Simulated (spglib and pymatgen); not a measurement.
The cell below is in an arbitrary setting: basis, origin, orientation and order of atoms are not standard.

```
CELL_PARAMETERS angstrom
     -4.88542     2.11860     0.32375
     -3.90951     3.53598     5.77498
      2.76250     6.72224    -2.30347
ATOMIC_POSITIONS crystal
  Cr 0.57375 0.68208 0.50531
  Cr 0.57375 0.18208 0.50531
  Mn 0.57375 0.18208 0.00531
  Mn 0.57375 0.68208 0.00531
  O  0.73025 0.14088 0.75491
  O  0.41725 0.22328 0.25571
  O  0.09785 0.86158 0.06201
  O  0.04965 0.50258 0.94861
  O  0.06905 0.87908 0.44751
  O  0.45685 0.00258 0.94861
  O  0.68445 0.37908 0.44751
  O  0.49965 0.64088 0.75491
  O  0.46305 0.98508 0.56311
  O  0.64785 0.72328 0.25571
  O  0.69065 0.36158 0.06201
  O  0.07845 0.48508 0.56311
  Y  0.16605 0.60878 0.25511
  Y  0.12805 0.10878 0.25511
  Y  0.01945 0.25538 0.75551
  Y  0.98145 0.75538 0.75551
```

### Question
Determine the space group and list the independent atoms.

### Answer
Monoclinic, point group 2/m, Pearson symbol mP20; the primitive cell holds 20 atoms. Sites, in one of the equivalent choices of origin:

Space group P2₁/c (No. 14); a = 7.624 Å, b = 5.335 Å, c = 5.716 Å, α = γ = 90.00°, β = 90.44°

```
atom  site  symmetry       x       y       z
----  ----  --------  ------  ------  ------
Y       4e         1  0.2502  0.4810  0.0733
Mn      2b        -1  0.5000  0.5000  0.5000
Cr      2a        -1  0.0000  0.0000  0.0000
O       4e         1  0.0578  0.1923  0.3030
O       4e         1  0.4433  0.2036  0.3205
O       4e         1  0.7504  0.1153  0.0412
```

The structure is the DFT-relaxed one (GGA, GGA+U or r2SCAN) of Materials Project entry mp-1189214. Analysis: spglib and pymatgen, 0.01 Å.
